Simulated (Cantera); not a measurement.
What does this Cantera script print?

```python
import numpy as np
import cantera as ct

gas_names = """
    K SF4 F
""".split()
cond_names = """
    K2S(1) K2S(2) K2S(3) K2S(L) KF(s) KF(L) S(cr1) S(cr2) S(L)
""".split()


# ... load() reads the species with a 1 bar reference pressure and builds the phases ...
species = {s.name: s for s in load("nasa_gas.yaml", gas_names) + load("nasa_condensed.yaml", cond_names)}
# Each term lists the table entries of one substance; the one whose range holds T is used.
reactions = {
    '6 K(g) + SF4(g) = K2S + 4 KF':
        [(-6, ['K']), (-1, ['SF4']), (1, ['K2S(1)', 'K2S(2)', 'K2S(3)', 'K2S(L)']), (4, ['KF(s)', 'KF(L)'])],
    'S + 2 KF = 2 F(g) + K2S':
        [(-1, ['S(cr1)', 'S(cr2)', 'S(L)']), (-2, ['KF(s)', 'KF(L)']), (2, ['F']), (1, ['K2S(1)', 'K2S(2)', 'K2S(3)', 'K2S(L)'])],
}


def pick(names, T):
    return next(species[n] for n in names if species[n].thermo.min_temp <= T <= species[n].thermo.max_temp)


results = []
for label, terms in reactions.items():
    print(label)
    print("     T/K   dH/kJ  dS/(J/K)   dG/kJ   log10 K")
    for T in [300, 548, 598, 648, 698, 748, 798, 848, 898, 948, 998, 1048]:
        used = [(nu, pick(names, T)) for nu, names in terms]
        dH = sum(nu * s.thermo.h(T) for nu, s in used) / 1e6
        dS = sum(nu * s.thermo.s(T) for nu, s in used) / 1e3
        dG = dH - T * dS / 1e3
        logK = -dG * 1e6 / (ct.gas_constant * T * np.log(10))
        results.append((label, T, dH, dS, dG, logK, [s.name for _, s in used]))
        print(f"{T:8g} {dH:8.1f} {dS:8.1f} {dG:8.1f} {logK:8.2f}")
```

Result:

```
6 K(g) + SF4(g) = K2S + 4 KF
     T/K   dH/kJ  dS/(J/K)   dG/kJ   log10 K
     300  -2421.7   -879.7  -2157.8   375.69
     548  -2404.3   -837.8  -1945.2   185.41
     598  -2400.4   -831.1  -1903.5   166.26
     648  -2396.5   -824.7  -1862.1   150.10
     698  -2392.4   -818.6  -1821.0   136.27
     748  -2388.2   -812.8  -1780.2   124.31
     798  -2383.9   -807.2  -1739.7   113.87
     848  -2379.2   -801.5  -1699.5   104.68
     898  -2373.9   -795.5  -1659.6    96.53
     948  -2367.8   -788.8  -1620.0    89.26
     998  -2360.2   -781.0  -1580.7    82.73
    1048  -2350.5   -771.6  -1541.9    76.85
S + 2 KF = 2 F(g) + K2S
     T/K   dH/kJ  dS/(J/K)   dG/kJ   log10 K
     300    919.5    267.6    839.2  -146.11
     548    913.9    254.4    774.4   -73.82
     598    912.9    252.8    761.8   -66.54
     648    912.1    251.5    749.1   -60.39
     698    911.4    250.4    736.6   -55.12
     748    910.6    249.3    724.1   -50.57
     798    909.8    248.2    711.7   -46.58
     848    909.0    247.3    699.3   -43.07
     898    908.5    246.7    686.9   -39.96
     948    908.6    246.8    674.6   -37.17
     998    909.9    248.2    662.2   -34.66
    1048    913.0    251.2    649.8   -32.38
```

Source: NASA polynomial tables (part measured, part estimated), evaluated in Cantera. Condensed species are held in their standard states even where they would react or evaporate.
